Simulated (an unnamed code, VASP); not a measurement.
## SiCF (zigzag SiC ribbon N=2 F edges) in two plane-wave programs

Wanted: the spread between two codes on one cell, functional and k mesh. Of the first pair: The structure shown is the start of the unnamed-code relaxation below; VASP solves that cell, so the two are compared at the walk's first step.

Calculated with the unnamed code; plane waves, with VASP 6.6.1 beside it; PBE.

### 1. The starting structure

The cell holds 6 atoms: 2 F, 2 Si and 2 C. Cell: a = 13.590 Å, b = 7.000 Å, c = 3.100 Å, α = 90.0°, β = 90.0°, γ = 90.0°. Vacuum lies along a and b. The structure's axis is c.

### 2. The unnamed code: relaxation, PBE

The unnamed code runs on its default PAW (the set named soft_2) files.

The two programs are compared at the cell with which this relaxation starts, whose forces are those of its first step.

Input file input.yaml:

```yaml
crystal:
  lattice:
    - [13.59, 0.0, 0.0]
    - [0.0, 7.0, 0.0]
    - [0.0, 0.0, 3.1003709455]
  atoms:
    - { symbol: F, position: [0.257542311, 0.5, 0.0] }
    - { symbol: Si, position: [0.38116262, 0.5, 0.0], spin: 0.5 }
    - { symbol: C, position: [0.644591611, 0.5, 0.0], spin: -0.5 }
    - { symbol: F, position: [0.742457689, 0.5, 0.0] }
    - { symbol: C, position: [0.447019868, 0.5, 0.5] }
    - { symbol: Si, position: [0.578734364, 0.5, 0.5] }
magnetization:
  spin_polarized: true
kpoints:
  mp_grid: { grid: [1, 1, 26] }
scf:
  occupations: { method: fermi_dirac, width: 0.05 }
hamiltonian:
  xc: pbe
relax:
  cell: { fix: [a, b, alpha, beta, gamma] }
  max_steps: 60
```

Launch:

```
dft run input.yaml --threads 8 --pin off --max-ram 16384MiB --backend cpu --events-out ev --progress --plain --runs-dir out
```

Numbers of over 12 decimals in the logs are rounded to 6 here.

Output:

```text
Engine: dft, x86_64-unknown-linux-gnu
Pseudopotentials: kind: paw
Pseudopotential: F, paw, valence charge 7, recommended cutoff 420 eV (normal), F.paw
Pseudopotential: Si, paw, valence charge 4, recommended cutoff 420 eV (normal), Si.paw
Pseudopotential: C, paw, valence charge 4, recommended cutoff 420 eV (normal), C.paw
Functional definition: PBE
  parameter kappa = 0.804
  parameter beta = 0.066725
  exchange = pbe_x(kappa = kappa, mu = beta*pi^2/3)
  correlation = pbe_c(beta = beta)
Crystal: 6 atoms, lattice volume = 294.938 Å³
Basis set: ecut = 420 eV, 5749 PW (Γ), exchange–correlation on 192×96×48 points (8 copies of the dense FFT grid, shifted against one another)
Bands: 22, of which v1, the nominal top of the filled ones, is band 15 counted from 1 (14 counted from 0)
Symmetry: 4 space group operations
Space group: Pmm2 (ITA 25), of the structure as read, at distance tolerance 6.7e-5 Å
Magnetic group: BNS 25.57 (UNI 155), of the structure as read, at distance tolerance 6.7e-5 Å
k-points: 14 of 26
Non-local potential: F, projectors of the file, l = 0: 2, l = 1: 2, l = 2: 1
Non-local potential: Si, projectors of the file, l = 0: 2, l = 1: 2, l = 2: 2
Non-local potential: C, projectors of the file, l = 0: 2, l = 1: 2, l = 2: 1
PAW form: soft (Blöchl's): semilocal exchange-correlation on the pseudo side does not see the compensation charge
PAW one-centre angular grid: F, 110 points (default); XC on 64 Gauss nodes
PAW one-centre angular grid: Si, 110 points (default); XC on 64 Gauss nodes
PAW one-centre angular grid: C, 110 points (default); XC on 64 Gauss nodes
Initial density: superposition of atomic densities (neutral atoms: chi_scale 0, normalization atom)
Starting moments: Σ|m| = 1 μB on 2 of 6 sites
Starting magnetic order: compensated ferrimagnet; no operation exchanges its spin sublattices
Initial wavefunctions: pseudopotential atomic-orbital guess
Functional: x = pbe(κ = 0.804, μ = 0.219515), c = pbe(β = 0.066725)
SCF iter   1: F=—  HF=-3392.391424 eV  |F-HF|=—  |Δ(HF+E_count)|=         —  Δρ=3.68e-2 (↑3.68e-2 ↓3.38e-2)  dr2=1.77e1  dr2_m=8.08e-2  M=-0.000 μB ∫|m|=0.202 μB  β_m=0.30  ethr=3.10e-3  ⟨swp⟩=9.2  Hψ=4191  notcnv=0
preconditioner: auto → Resta (q_TF=auto, 1.864 Å⁻¹)  ε∞=1.9  [insulator: Δε(μ)=2.599 eV  Ē_g=11.937 eV  σ=0.050 eV  W_gap=1.00  n_scr=28 (ndim 8)  ℏωp=11.0 eV  f_vac=0.599  D(μ)=0.00/eV (n_scr^D=0)  ε∞_Penn≈1.9  vacuum switching on, ρ_ref=1.0e-2 e/Å³]
spin=Collinear: Resta preconditioning applied to the charge; magnetization (m = ρ↑ − ρ↓) channel mixes plain (no charge-response kernel on spin).
SCF iter   2: F=—  HF=-3388.074921 eV  |F-HF|=—  |Δ(HF+E_count)|=    4.32e0  Δρ=1.58e-2 (↑1.58e-2 ↓1.48e-2)  dr2=2.51e0  dr2_m=3.92e-2  M=0.000 μB ∫|m|=0.199 μB  β_m=0.30  ethr=3.10e-3  ⟨swp⟩=3.9  Hψ=1566  notcnv=0  defer=62
SCF iter   3: F=—  HF=-3387.527530 eV  |F-HF|=—  |Δ(HF+E_count)|=   5.47e-1  Δρ=8.40e-3 (↑7.56e-3 ↓8.40e-3)  dr2=4.72e-1  dr2_m=1.68e-2  M=0.000 μB ∫|m|=0.225 μB  β_m=0.30  ethr=3.10e-3  ⟨swp⟩=3.3  Hψ=1303  notcnv=0  defer=58
SCF iter   4: F=—  HF=-3387.549241 eV  |F-HF|=—  |Δ(HF+E_count)|=   2.17e-2  Δρ=5.75e-3 (↑5.75e-3 ↓3.12e-3)  dr2=5.05e-1  dr2_m=1.35e-2  M=0.000 μB ∫|m|=0.137 μB  β_m=0.30  ethr=1.57e-3  ⟨swp⟩=4.2  Hψ=1389  notcnv=0  defer=44
SCF iter   5: F=—  HF=-3387.472907 eV  |F-HF|=—  |Δ(HF+E_count)|=   7.63e-2  Δρ=3.05e-3 (↑3.05e-3 ↓1.60e-3)  dr2=1.22e-1  dr2_m=7.31e-3  M=0.000 μB ∫|m|=0.119 μB  β_m=0.30  ethr=1.57e-3  ⟨swp⟩=2.1  Hψ=813  notcnv=0  defer=44
SCF iter   6: F=—  HF=-3387.454925 eV  |F-HF|=—  |Δ(HF+E_count)|=   1.80e-2  Δρ=1.35e-3 (↑1.35e-3 ↓1.27e-3)  dr2=4.14e-3  dr2_m=3.84e-3  M=0.000 μB ∫|m|=0.109 μB  β_m=0.30  ethr=4.07e-4  ⟨swp⟩=3.1  Hψ=933  notcnv=0  defer=51
SCF iter   7: F=—  HF=-3387.457084 eV  |F-HF|=—  |Δ(HF+E_count)|=   2.16e-3  Δρ=9.59e-4 (↑9.44e-4 ↓9.59e-4)  dr2=5.53e-4  dr2_m=2.30e-3  M=0.000 μB ∫|m|=0.094 μB  β_m=0.30  ethr=1.38e-5  ⟨swp⟩=2.6  Hψ=1009  notcnv=0  defer=50
SCF iter   8: F=—  HF=-3387.458597 eV  |F-HF|=—  |Δ(HF+E_count)|=   1.51e-3  Δρ=8.25e-4 (↑6.39e-4 ↓8.25e-4)  dr2=1.01e-3  dr2_m=1.41e-3  M=0.000 μB ∫|m|=0.081 μB  β_m=0.30  ethr=1.84e-6  ⟨swp⟩=2.0  Hψ=887  notcnv=0  defer=50
Mixer restart at iter 8: flushing history
spin-set hold released at iteration 8 (site moments contracting): the magnetisation degrees of freedom join the quasi-Newton model from the next iteration; the mixer history was flushed
SCF iter   9: F=—  HF=-3387.459232 eV  |F-HF|=—  |Δ(HF+E_count)|=   6.35e-4  Δρ=6.35e-4 (↑6.35e-4 ↓5.51e-4)  dr2=1.03e-4  dr2_m=9.36e-4  M=0.000 μB ∫|m|=0.068 μB  β_m=0.43  ethr=1.84e-6  ⟨swp⟩=2.1  Hψ=803  notcnv=0  defer=50
[...]
Crystal: 6 atoms, lattice volume = 298.883 Å³
[...]
preconditioner: auto → Resta (q_TF=auto, 1.860 Å⁻¹)  ε∞=2.0  [insulator: Δε(μ)=0.978 eV  Ē_g=10.707 eV  σ=0.050 eV  W_gap=1.00  n_scr=28 (ndim 8)  ℏωp=11.0 eV  f_vac=0.645  D(μ)=0.00/eV (n_scr^D=0)  ε∞_Penn≈2.0  vacuum switching on, ρ_ref=8.3e-3 e/Å³]
spin=Collinear: Resta preconditioning applied to the charge; magnetization (m = ρ↑ − ρ↓) channel mixes plain (no charge-response kernel on spin).
[...]
iter 1 solved again at ethr=1.26e-6 eV; its pass at ethr=3.10e-3 eV (dr2=3.79e-4 eV) is discarded
SCF iter   1: F=—  HF=-3387.723982 eV  |F-HF|=—  |Δ(HF+E_count)|=         —  Δρ=3.17e-6 (↑3.16e-6 ↓3.17e-6)  dr2=9.45e-9  dr2_m=1.83e-11  M=0.000 μB ∫|m|=0.000 μB  β_m=0.30  ethr=1.26e-6  ⟨swp⟩=3.2  Hψ=5677  notcnv=0
eigensolver tolerance schedule: the retry pair's looser diagonalisation over-reported the residual by 40035.26 of it (diagonalisation noise at an unbounded share of the residual, at the tolerance the schedule requests for it); recorded, not acted on — ethr = c·dr2/N_el stays at c = 1.0e-1
preconditioner: auto → Resta (q_TF=auto, 1.860 Å⁻¹)  ε∞=2.0  [insulator: Δε(μ)=0.980 eV  Ē_g=10.709 eV  σ=0.050 eV  W_gap=1.00  n_scr=28 (ndim 8)  ℏωp=11.0 eV  f_vac=0.645  D(μ)=0.00/eV (n_scr^D=0)  ε∞_Penn≈2.0  vacuum switching on, ρ_ref=8.3e-3 e/Å³]
spin=Collinear: Resta preconditioning applied to the charge; magnetization (m = ρ↑ − ρ↓) channel mixes plain (no charge-response kernel on spin).
SCF iter   2: F=—  HF=-3387.723996 eV  |F-HF|=—  |Δ(HF+E_count)|=   1.34e-5  Δρ=2.24e-6 (↑2.24e-6 ↓2.24e-6)  dr2=4.30e-9  dr2_m=1.09e-11  M=0.000 μB ∫|m|=0.000 μB  β_m=0.32  ethr=3.15e-11  ⟨swp⟩=4.1  Hψ=1770  notcnv=0
SCF iter   3: F=—  HF=-3387.724005 eV  |F-HF|=—  |Δ(HF+E_count)|=   9.21e-6  Δρ=1.52e-6 (↑1.52e-6 ↓1.52e-6)  dr2=1.11e-9  dr2_m=6.59e-12  M=0.000 μB ∫|m|=0.000 μB  β_m=0.48  ethr=1.43e-11  ⟨swp⟩=2.0  Hψ=964  notcnv=0
SCF iter   4: F=—  HF=-3387.724015 eV  |F-HF|=—  |Δ(HF+E_count)|=   1.03e-5  Δρ=3.61e-7 (↑3.57e-7 ↓3.61e-7)  dr2=2.38e-10  dr2_m=1.15e-12  M=0.000 μB ∫|m|=0.000 μB  β_m=0.52  ethr=3.69e-12  ⟨swp⟩=3.0  Hψ=1341  notcnv=0
SCF iter   5: F=—  HF=-3387.724016 eV  |F-HF|=—  |Δ(HF+E_count)|=   1.13e-6  Δρ=9.21e-8 (↑8.84e-8 ↓9.21e-8)  dr2=8.16e-11  dr2_m=2.55e-13  M=0.000 μB ∫|m|=0.000 μB  β_m=0.49  ethr=1.00e-12  ⟨swp⟩=3.0  Hψ=1230  notcnv=0
SCF iter   6: F=-3387.724016 eV  HF=-3387.724016 eV  |F-HF|=9.50e-11  |Δ(HF+E_count)|=   5.26e-8  Δρ=3.88e-8 (↑3.42e-8 ↓3.88e-8)  dr2=1.37e-11  dr2_m=1.04e-13  M=0.000 μB ∫|m|=0.000 μB  ethr=1.00e-12  ⟨swp⟩=4.2  Hψ=1912  notcnv=0
the starting moments were not kept: the SCF closed with an absolute magnetisation of 4.7e-7 μB, where they sum to 1 μB in size (2 sites). That is at most 0.1 of that sum. Measured as dr2_m measures the in/out step, that magnetisation stands 3.5e-14 eV from none, at or under the dr2_threshold of 6.0e-11 eV: it is no larger than a step whose dr2_m would equal this threshold.
SCF 9 converged in 6 iterations: F = -3387.724016 eV  dr2 = 1.37e-11
relax step   9: F+E_penalty+E_count = -3387.72401645 eV  Δ(F+E_penalty+E_count) = -9.756e-5 eV  max|allowed force component| = 2.315e-3 eV/Å  Δτ_max = 0.0000 Å  P = +0.075 GPa  Ω = 298.883 Å³  fix = [a, b, alpha, beta, gamma]  reactions: a -0.011, b +0.233 GPa  stress off target by 1.28e-3 GPa on what of the cell is left free  SCF on the basis re-selected at this cell (its energy is not comparable with the rows above)  (6 SCF iters)
basis re-selected at this cell: Δ(F+E_penalty+E_count) = -9.756e-5 eV, ΔP = +0.000 GPa vs the last step (what re-selecting the basis moved, of the pressure what is left beyond the Pulay correction that the steps carried, after the strain that the cell walked since its last selection, with what the two solves' SCF thresholds leave and, on support functions, any second-order correction that the steps lacked; it is no m [...]
SCF converged after 6 iterations
Magnetization: 0.0000 μB (15.0000 up, 15.0000 down)
Absolute magnetization: 0.0000 μB (∫|ρ↑−ρ↓|, with the PAW one-centre terms)
Spin contamination: 0.0000 ħ² per cell (⟨S²⟩ above its minimum at these occupations)
Per-site moments (μB) at R_I (Å): [(2.311799312888782e-8, 0.657780), (-6.275782051513273e-9, 0.657780), (8.019650942978274e-8, 0.569474), (-1.2656748325699793e-8, 0.569474), (-2.70352982323376e-10, 0.725667), (-2.1557518621215498e-8, 0.733167)]
Free energy (F): -3387.724016 eV
Harris-Foulkes:  -3387.724016 eV  (|F-HF|=9.50e-11)
Internal energy: -3387.724000 eV  (E = F + TS)
E sigma→0 (E₀):  -3387.724008 eV
Entropy (-TS):   -0.000016 eV (-0.003 meV/atom)
Fermi energy:    -1.518806 eV
--- Per-component energies (eV) ---
  E_band       = -341.137861
  E_kinetic    = 673.289079
  E_local      = -4582.799747  (includes V_loc(G=0)·N_el)
  E_nonlocal   = 251.425895
  E_hartree    = 1940.409893
  E_xc         = -363.854170
  E_vxc        = -413.962912  (∫ρ·V_xc dr)
  E_paw        = -1624.731544  (= ΣΔE_a)
  E_vpaw       = -149.914176  (= ΣTr[D̂ρ^β])
  E_aug_tail   = 0.004111  (compensation charges beyond the density's cutoff)
  E_ewald      = 318.532484
  E_smearing   = -0.000016  (= −TS)
  E_closure    = -0.000000  (closes the sum)
  Σ components = -3387.724016   (vs F -3387.724016, Δ=0.00e0)
--- Forces (eV/Å), atoms counted from 1 ---
  atom   1  F     -0.00058986     0.00000000     0.00000000
  atom   2  Si     0.00029381    -0.00000000    -0.00000000
  atom   3  C     -0.00155654    -0.00000000     0.00000000
  atom   4  F      0.00232517     0.00000000    -0.00000000
  atom   5  C     -0.00015696     0.00000000     0.00000000
  atom   6  Si    -0.00025555     0.00000000     0.00000000
  max |Σ_I F_I| component: 6.01e-5 eV/Å
--- Stress (GPa, compression-positive) ---
       -0.010682       0.000000       0.000000
        0.000000       0.233152       0.000000
        0.000000       0.000000       0.001275
  P = ⅓ Tr σ = 0.0746 GPa (0.746 kbar)
--- Relaxed structure (7 steps of the walk, 6 accepted, 2 SCFs on fresh bases) ---
  F+E_penalty+E_count = -3387.72401645 eV   max|allowed force component| = 2.315e-3 eV/Å   (the final SCF, on the basis selected at the relaxed cell)
  cell:  # Å, volume = 298.8829 Å³
    - [13.59, 0, 0]
    - [0, 7.0, 0]
    - [0, 0, 3.141837]
  atoms:
    - { symbol: F, position: [0.267058, 0.5, -2.3154582745756963e-18] }
    - { symbol: Si, position: [0.384396, 0.5, -7.867146426296389e-19] }
    - { symbol: C, position: [0.638996, 0.5, 1.3615140813418984e-18] }
    - { symbol: F, position: [0.740581, 0.5, 4.565649394481508e-19] }
    - { symbol: C, position: [0.442660, 0.5, 0.5] }
    - { symbol: Si, position: [0.577817, 0.5, 0.5] }
```

It took 16 s on 8 threads of Intel Xeon Platinum 8488C (Sapphire Rapids), shared host; peak memory 0.79 GiB.

[end of part 1 of 2]

[Lines on the potential files, build, host, timing and source positions are cut from VASP's logs without a mark.]

[Logs are printed without paths, hosts, clocks, repeated set-up lines and the standing remarks that a program may print on its own settings, such as how far it seeks lower states.]

[Hosts, paths, dates, database ids (printed as entryN), source tags and the programs' standing remarks are cut or masked in the printed files.]

[VASP runs that did not converge can be left out without a line of their own.]
